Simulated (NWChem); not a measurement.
Isomers of C₂H₅ClF₂Si, each optimised at PBE0/def2-SVP with NWChem, gas phase unless a solvent is named. Flexible species stand in one conformer each, which need not be the lowest.  Relative energies count from the lowest isomer at each level and are electronic, without zero-point energy, on those geometries.

A: CC(F)(F)[SiH2]Cl
B: [C@@H]([SiH2]F)(CCl)F
C: FC(F)C[SiH2]Cl
D: [Si@H](C(F)F)(C)Cl

| quantity | A | B | C | D |
|---|---|---|---|---|
| relative energy, PBE0/def2-SVP (kcal/mol) | ? | 12.1 | 0.0 | 3.8 |
| relative energy, PBE/def2-SVP (kcal/mol) | ? | 10.8 | 0.0 | 2.7 |
| relative energy, BLYP/def2-SVP (kcal/mol) | ? | 8.1 | 0.0 | 2.3 |
| highest harmonic frequency (cm⁻¹), PBE0/def2-SVP | ? | 3179 | 3147 | 3180 |
| SMD solvation free energy in water, PBE0/def2-SVP (kcal/mol) | ? | -1.2 | -0.7 | -0.6 |

Q: Complete the blanks.

A: 
- relative energy, PBE0/def2-SVP (kcal/mol), A: 6.6
- relative energy, PBE/def2-SVP (kcal/mol), A: 5.0
- relative energy, BLYP/def2-SVP (kcal/mol), A: 4.3
- highest harmonic frequency (cm⁻¹), PBE0/def2-SVP, A: 3190
- SMD solvation free energy in water, PBE0/def2-SVP (kcal/mol), A: 0.6
